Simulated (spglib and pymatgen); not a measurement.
Space group C2/c (No. 15); a = 12.3374 Å, b = 6.4539 Å, c = 12.3251 Å, α = γ = 90.00°, β = 101.76°

```csv
atom,site,symmetry,x,y,z
Sb,4c,-1,0.2500,0.2500,0.0000
H,8f,1,0.0021,0.0173,0.3189
H,8f,1,0.0698,0.2016,0.2616
N,4e,2,0.0000,0.1086,0.2500
Cl,8f,1,0.4203,0.1133,0.1102
Cl,8f,1,0.1502,0.0561,0.5344
Cl,8f,1,0.2116,0.4130,0.1645
```

Problem. Generate every atomic position in the conventional cell.

Solution. 48 atoms, in fractional coordinates:

```tsv
atom	x	y	z
Sb	0.2500	0.2500	0.0000
Sb	0.2500	0.7500	0.5000
Sb	0.7500	0.2500	0.5000
Sb	0.7500	0.7500	0.0000
H	0.0021	0.0173	0.3189
H	0.0021	0.9827	0.8189
H	0.4979	0.4827	0.6811
H	0.4979	0.5173	0.1811
H	0.5021	0.4827	0.8189
H	0.5021	0.5173	0.3189
H	0.9979	0.0173	0.1811
H	0.9979	0.9827	0.6811
H	0.0698	0.2016	0.2616
H	0.0698	0.7984	0.7616
H	0.4302	0.2984	0.7384
H	0.4302	0.7016	0.2384
H	0.5698	0.2984	0.7616
H	0.5698	0.7016	0.2616
H	0.9302	0.2016	0.2384
H	0.9302	0.7984	0.7384
N	0.0000	0.1086	0.2500
N	0.0000	0.8914	0.7500
N	0.5000	0.3914	0.7500
N	0.5000	0.6086	0.2500
Cl	0.0797	0.3867	0.8898
Cl	0.0797	0.6133	0.3898
Cl	0.4203	0.1133	0.1102
Cl	0.4203	0.8867	0.6102
Cl	0.5797	0.1133	0.3898
Cl	0.5797	0.8867	0.8898
Cl	0.9203	0.3867	0.6102
Cl	0.9203	0.6133	0.1102
Cl	0.1502	0.0561	0.5344
Cl	0.1502	0.9439	0.0344
Cl	0.3498	0.4439	0.4656
Cl	0.3498	0.5561	0.9656
Cl	0.6502	0.4439	0.0344
Cl	0.6502	0.5561	0.5344
Cl	0.8498	0.0561	0.9656
Cl	0.8498	0.9439	0.4656
Cl	0.2116	0.4130	0.1645
Cl	0.2116	0.5870	0.6645
Cl	0.2884	0.0870	0.8355
Cl	0.2884	0.9130	0.3355
Cl	0.7116	0.0870	0.6645
Cl	0.7116	0.9130	0.1645
Cl	0.7884	0.4130	0.3355
Cl	0.7884	0.5870	0.8355
```

Structure: Materials Project mp-849325, relaxed with DFT. By spglib and pymatgen, symprec 0.01 Å.
